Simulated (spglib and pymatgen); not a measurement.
# Cr(Te2Rh)2 in C2/m

Space group C2/m (No. 12); a = 13.157 Å, b = 4.103 Å, c = 7.070 Å, α = 90.00°, β = 121.89°, γ = 90.00°

```tsv
atom	site	symmetry	x	y	z
Cr	2a	2/m	0.0000	0.0000	0.0000
Te	4i	m	0.3678	0.0000	0.0349
Te	4i	m	0.1295	0.0000	0.4660
Rh	4i	m	0.2533	0.0000	0.2627
```

Decompose the zone-centre vibrations into irreducible representations and say which are IR or Raman active.

Point group 2/m, 7 atoms in the primitive cell, 21 modes. Γ = 6Ag + 3Bg + 4Au + 8Bu. Acoustic: Au + 2Bu. IR active: 3Au + 6Bu. Raman active: 6Ag + 3Bg. Silent: none. (Labels as in phonopy's character tables, standard setting.)

State what symmetry allows for the dielectric, piezoelectric and elastic tensors.


| Item | Value |
|---|---|
| Point group | 2/m |
| Centre of inversion | yes |
| Chiral (Sohncke) group | no |
| Spontaneous polarisation | forbidden |
| Dielectric tensor | 4 independent; non-zero ε11, ε22, ε33, ε13 |
| Piezoelectric tensor | all zero |
| Elastic tensor | 13 independent; non-zero C11, C12, C13, C15, C22, C23, C25, C33, C35, C44, C46, C55, C66 |

(Cartesian frame: b along y, a along x; Voigt indices.)

Coordinates from mp-1077939 of the Materials Project (computed, not measured). Analysis: spglib and pymatgen, 0.01 Å.
